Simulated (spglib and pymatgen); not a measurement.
Simulated powder pattern, Cu Kα, λ = 1.54184 Å (kinematic, ideal powder, no thermal factors, no anomalous dispersion; the 14 strongest lines at most, above 1 %, up to 2θ = 90°):

| 2θ (°) | I/Imax (%) |
|---|---|
| 12.50 | 28 |
| 19.76 | 22 |
| 28.54 | 16 |
| 30.84 | 42 |
| 31.44 | 44 |
| 32.18 | 100 |
| 34.57 | 78 |
| 37.12 | 70 |
| 37.40 | 82 |
| 42.20 | 21 |
| 49.98 | 19 |
| 52.34 | 15 |
| 53.01 | 19 |
| 69.27 | 15 |

Pick the candidate that matches the pattern.
A. NdPt, Cmcm (No. 63), a = 3.9347 Å, b = 10.8411 Å, c = 4.5254 Å, α = β = γ = 90.00°
B. NdPt2, Fd-3m, origin choice 1 (No. 227), a = b = c = 7.7606 Å, α = β = γ = 90.00°
C. GePt, Pnma (No. 62), a = 5.7560 Å, b = 3.7300 Å, c = 6.1116 Å, α = β = γ = 90.00°
D. Nd3Pt2, R-3, hexagonal axes (No. 148), a = b = 8.9876 Å, c = 17.0744 Å, α = β = 90.00°, γ = 120.00°

D, Nd3Pt2, R-3, hexagonal axes (No. 148), a = b = 8.9876 Å, c = 17.0744 Å, α = β = 90.00°, γ = 120.00°

Other candidates: GePt, DFT-relaxed, Materials Project mp-542640; NdPt, DFT-relaxed, Materials Project mp-570934; NdPt2, DFT-relaxed, Materials Project mp-2720.

The structure is the DFT-relaxed one (GGA, GGA+U or r2SCAN) of Materials Project entry mp-1103985. By spglib and pymatgen, symprec 0.01 Å.
